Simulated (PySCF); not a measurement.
Gas-phase reaction: 2 CH₃NH₂ + CN → C₃H₄ (allene) + 3 NH₂

Method: PySCF energies (xtb for GFN2) plus ideal-gas RRHO corrections (1 bar). † marks an energy on the PBE0/def2-TZVP geometry and frequencies; other levels use their own. Open shells (unrestricted): CN (multiplicity 2), NH₂ (multiplicity 2); the rest are closed-shell singlets. GFN2 has no spin-polarisation term. B3LYP is the form with VWN-RPA correlation. The harmonic model lacks anharmonicity and excited electronic states, which grow with temperature; levels with a mode under 35 cm⁻¹ are left out. Internal rotation in CH₃NH₂ is treated as a harmonic vibration of one conformer, which makes the entropy rough.

```
level              ΔE electronic, kJ  ΔH°(298 K), kJ  ΔS°(298 K), J/K  ΔG°(1200 K), kJ
-----------------  -----------------  --------------  ---------------  ---------------
B3LYP/def2-TZVP†                 340             296              143              110
BLYP/def2-TZVP†                  352             308              143              122
GFN2-xTB                         705             660              146              467
M06-2X/def2-TZVP†                388             344              143              158
PBE/def2-SVP                     413             369              146              180
PBE/def2-TZVP†                   382             338              143              152
PBE0/def2-QZVP†                  348             304              143              119
PBE0/def2-TZVP                   353             310              143              124
```
ΔH° is lowest at B3LYP/def2-TZVP† and highest at GFN2-xTB. No reference value is set beside these.
